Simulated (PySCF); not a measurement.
Excitations are Tamm–Dancoff values on a coarser integration grid. The basis has no diffuse functions, so Rydberg states are missing or too high.

Z-matrix (Å, degrees):
```
C
C 1 1.3243
H 2 1.0814 1 122.21
H 1 1.0832 2 122.65 3 0.00
H 2 1.0842 3 116.96 1 -180.00
C 1 1.4699 4 116.58 2 180.00
O 6 1.2019 1 124.20 4 -0.01
H 6 1.1089 7 120.96 1 179.98
```
Charge 0, spin multiplicity 1.

Task: Predict the S1–T1 gap (TDA), T1 excitation (TDA) and LUMO from PBE-D3(BJ)/def2-TZVP // CAM-B3LYP-D3(BJ)/def2-TZVP run with PySCF 2.14.0.

Result: 
| Item | Value |
|---|---|
| S1–T1 gap (TDA) | 0.50 eV |
| T1 excitation (TDA) | 2.74 eV |
| LUMO | -2.90 eV |
